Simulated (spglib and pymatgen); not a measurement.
# TbCu₄Au in F-43m

```cif
data_Au4Cu16Tb4
_chemical_formula_sum 'Tb4 Cu16 Au4'
_space_group_name_H-M_alt 'F-43m'
_space_group_IT_number 216
_space_group_name_Hall 'F -4 2 3'
_cell_length_a 7.06340
_cell_length_b 7.06340
_cell_length_c 7.06340
_cell_angle_alpha 90.000
_cell_angle_beta 90.000
_cell_angle_gamma 90.000
loop_
_atom_site_label
_atom_site_type_symbol
_atom_site_symmetry_multiplicity
_atom_site_Wyckoff_symbol
_atom_site_fract_x
_atom_site_fract_y
_atom_site_fract_z
_atom_site_occupancy
Tb1 Tb 4 a 0.00000 0.00000 0.00000 1
Cu1 Cu 16 e 0.37620 0.37620 0.37620 1
Au1 Au 4 d 0.75000 0.75000 0.75000 1
```

Question: Decompose the zone-centre vibrations into irreducible representations and say which are IR or Raman active.

Answer: Point group -43m, 6 atoms in the primitive cell, 18 modes. Γ = A1 + E + T1 + 4T2. Acoustic: T2. IR active: 3T2. Raman active: A1 + E + 3T2. Silent: T1. (Labels as in phonopy's character tables, standard setting.)

Question: State what symmetry allows for the dielectric, piezoelectric and elastic tensors.

Answer: 
- Point group = -43m
- Centre of inversion = no
- Chiral (Sohncke) group = no
- Spontaneous polarisation = forbidden
- Dielectric tensor = 1 independent; non-zero ε11, ε22, ε33
- Piezoelectric tensor = 1 independent; non-zero d14, d25, d36
- Elastic tensor = 3 independent; non-zero C11, C12, C13, C22, C23, C33, C44, C55, C66

(Cartesian frame: a along x, b in the xy plane; Voigt indices.)

The structure is the DFT-relaxed one (GGA, GGA+U or r2SCAN) of Materials Project entry mp-1077752. Analysis: spglib and pymatgen, 0.01 Å.
